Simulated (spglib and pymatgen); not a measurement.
## Rb2ZrO3: a form to analyse

This cell was written in a non-standard basis with a shifted origin.

```
Rb2ZrO3
1.0
    0.00000     7.37391     0.00000
   10.79722     0.00000     5.90026
    5.39861    -3.68696     0.00000
O Rb Zr
6 4 2
Direct
  0.22567   0.83317   0.62686
  0.47395   0.83317   0.12342
  0.72569   0.12051   0.30046
  0.74453   0.33317   0.62686
  0.99281   0.33317   0.12342
  0.91811   0.62051   0.30046
  0.42700   0.57057   0.72598
  0.64232   0.07057   0.72598
  0.10136   0.57057   0.07470
  0.31668   0.07057   0.07470
  0.01495   0.08968   0.36212
  0.69051   0.58968   0.36212
```

Question: Reduce this cell to its standard setting and name the space group.

Answer: Orthorhombic, point group mm2, Pearson symbol oS24; the primitive cell holds 12 atoms. Sites, in one of the equivalent choices of origin:

Space group Cmc2₁ (No. 36); a = 10.7972 Å, b = 7.3739 Å, c = 5.9003 Å, α = β = γ = 90.00°

| atom | site | symmetry | x | y | z |
|---|---|---|---|---|---|
| Rb | 8b | 1 | 0.3372 | 0.1423 | 0.2557 |
| Zr | 4a | m.. | 0.0000 | 0.0878 | 0.2366 |
| O | 8b | 1 | 0.1241 | 0.0094 | 0.4931 |
| O | 4a | m.. | 0.0000 | 0.3462 | 0.2058 |

Structure: Materials Project mp-756156, relaxed with DFT. (spglib and pymatgen; tolerance 0.01 Å.)
